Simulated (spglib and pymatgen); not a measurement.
```cif
data_Al4Pt4Y4
_chemical_formula_sum 'Y4 Al4 Pt4'
_space_group_name_H-M_alt 'Pnma'
_space_group_IT_number 62
_space_group_name_Hall '-P 2ac 2n'
_cell_length_a 6.92693
_cell_length_b 4.41219
_cell_length_c 7.69670
_cell_angle_alpha 90.000
_cell_angle_beta 90.000
_cell_angle_gamma 90.000
loop_
_atom_site_label
_atom_site_type_symbol
_atom_site_symmetry_multiplicity
_atom_site_Wyckoff_symbol
_atom_site_fract_x
_atom_site_fract_y
_atom_site_fract_z
_atom_site_occupancy
Y1 Y 4 c 0.02565 0.25000 0.68331 1
Al1 Al 4 c 0.14696 0.25000 0.06569 1
Pt1 Pt 4 c 0.27590 0.25000 0.38572 1
```

Do the factor-group analysis of the Γ-point phonons.

Point group mmm, 12 atoms in the primitive cell, 36 modes. Γ = 6Ag + 3B1g + 6B2g + 3B3g + 3Au + 6B1u + 3B2u + 6B3u. Acoustic: B1u + B2u + B3u. IR active: 5B1u + 2B2u + 5B3u. Raman active: 6Ag + 3B1g + 6B2g + 3B3g. Silent: 3Au. (Labels as in phonopy's character tables, standard setting.)

Structure: Materials Project mp-1095478, relaxed with DFT. By spglib and pymatgen, symprec 0.01 Å.
